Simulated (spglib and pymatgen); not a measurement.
Consider the following.

```xyz
22
Lattice="6.2108 0.0000 0.0000 1.6357 7.0495 0.0000 0.3490 2.2491 7.4699" Properties=species:S:1:pos:R:3 pbc="T T T"
Ag     2.9506     7.0890     7.0240
Ag     5.2450     2.2097     0.4460
Ag     5.8026     6.8065     5.5076
Ag     2.3930     2.4921     1.9623
W      2.4253     3.6717     5.7937
W      5.7703     5.6269     1.6762
W      3.0050     5.9401     3.2972
W      5.1906     3.3585     4.1727
O      2.5272     5.7783     5.1176
O      5.6683     3.5203     2.3523
O      4.9864     5.6450     3.7148
O      3.2092     3.6536     3.7551
O      1.9234     4.3231     7.4139
O      6.2721     4.9755     0.0560
O      4.3837     3.8953     5.9625
O      3.8119     5.4033     1.5074
O      6.8850     3.7685     4.9234
O      1.3105     5.5301     2.5465
O      2.3917     1.9017     6.0282
O      5.8038     7.3969     1.4417
O      5.1191     1.6127     4.3564
O      3.0764     7.6859     3.1135
```

Q: Reduce this cell to its standard setting and name the space group.

A: Triclinic, point group -1, Pearson symbol aP22; the primitive cell holds 22 atoms. Sites, in one of the equivalent choices of origin:

Space group P-1 (No. 2); a = 6.2108 Å, b = 7.2368 Å, c = 7.8089 Å, α = 73.10°, β = 87.44°, γ = 76.94°

```
atom  site  symmetry       x       y       z
----  ----  --------  ------  ------  ------
Ag      2i         1  0.7636  0.2944  0.0597
Ag      2i         1  0.2995  0.2697  0.2627
W       2i         1  0.2749  0.2734  0.7756
W       2i         1  0.2742  0.7018  0.4414
O       2i         1  0.2101  0.6011  0.6851
O       2i         1  0.3942  0.3579  0.5027
O       2i         1  0.1758  0.2966  0.9925
O       2i         1  0.4175  0.7021  0.2018
O       2i         1  0.0139  0.6757  0.3409
O       2i         1  0.3365  0.0123  0.8070
O       2i         1  0.7802  0.0427  0.5832
```

Structure: Materials Project mp-32537, relaxed with DFT. By spglib and pymatgen, symprec 0.01 Å.
